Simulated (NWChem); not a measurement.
Species: CH6AlOP; SMILES [CH3][Al]([OH])[PH2]

```xyz
10

Al    -0.0583    -0.4665     0.0088
C      1.5053    -1.6242     0.0247
H      1.9738    -1.6607    -0.9736
H      1.2318    -2.6542     0.3022
H      2.2778    -1.2685     0.7257
O     -1.5864    -1.2295     0.0247
H     -2.4458    -0.8065     0.0104
P      0.0786     1.8709     0.0829
H     -0.9434     2.0629    -0.8990
H      1.1455     1.9092    -0.8686
```
Atoms are numbered in this order, from 1.

All runs: NWChem. Coordinates come from a PBE0/def2-SVP optimisation. Level PBE/def2-SVP: energy and gradient on several grids; changes count from the extra-fine grid, which is no exact limit either.

Q: Which is the coarsest grid (xfine; medium; fine; xcoarse; coarse) from which on the energy stays within 100 μHa and each gradient component within 200 μHa/bohr of xfine?

A: medium.
```tsv
grid	size of the energy change (μHa)	largest change of a gradient component (μHa/bohr)	time, medium = 1 (rough)
xcoarse	1000	4000	about 1
coarse	< 10	500	about 1
medium	< 10	< 30	about 1
fine	< 10	< 30	about 1
xfine	< 10	< 30	2
```
